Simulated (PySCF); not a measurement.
Gas-phase reaction: 3 SiH₂F + H₃SiOH = SiF₃OH + 3 SiH₃

Method: PySCF energies plus ideal-gas RRHO corrections (1 bar). † marks an energy on the PBE0/def2-TZVP geometry and frequencies; other levels use their own. CCSD(T) freezes the core. 6-31G* has spherical d functions here. Open shells (unrestricted): SiH₂F (multiplicity 2), SiH₃ (multiplicity 2); the rest are closed-shell singlets. B3LYP is the form with VWN-RPA correlation. SiH₂F, H₃SiOH, SiF₃OH: computed as isolated molecules; such fragments, hydroxides, amides, oligomers or adducts are transient or little studied in the gas. CCSD(T) isn't extrapolated to the basis-set limit; its ΔH°(298 K) is -147.9 kJ in def2-SVP and -138.3 kJ in def2-TZVPP. The harmonic model lacks anharmonicity and excited electronic states, which grow with temperature; levels with a mode under 35 cm⁻¹ are left out. Internal rotation in H₃SiOH, SiF₃OH is treated as a harmonic vibration of one conformer, which makes the entropy rough.

ΔH° and ΔS° at 298 K: B3LYP/6-31G* -139 kJ, -35 J/K; B3LYP/def2-TZVP† -111 kJ, -40 J/K; CCSD(T)/def2-SVP† -148 kJ, -40 J/K; CCSD(T)/def2-TZVPP† -138 kJ, -40 J/K; HF/6-31G* -154 kJ, -38 J/K; M06-2X/def2-TZVP† -131 kJ, -40 J/K.

With the heat capacities included, give log10 K (1 bar) at 800, 1200, 1400, 1600, 2500 K from B3LYP/6-31G*, B3LYP/def2-TZVP†, CCSD(T)/def2-SVP†, CCSD(T)/def2-TZVPP†, HF/6-31G*, M06-2X/def2-TZVP†.


```csv
T (K),B3LYP/6-31G*,B3LYP/def2-TZVP†,CCSD(T)/def2-SVP†,CCSD(T)/def2-TZVPP†,HF/6-31G*,M06-2X/def2-TZVP†
800,7.5,5.4,7.8,7.1,8.3,6.7
1200,4.6,3.0,4.7,4.2,5.1,3.9
1400,3.7,2.4,3.8,3.4,4.2,3.1
1600,3.1,1.9,3.1,2.8,3.5,2.5
2500,1.5,0.7,1.4,1.2,1.8,1.1
```
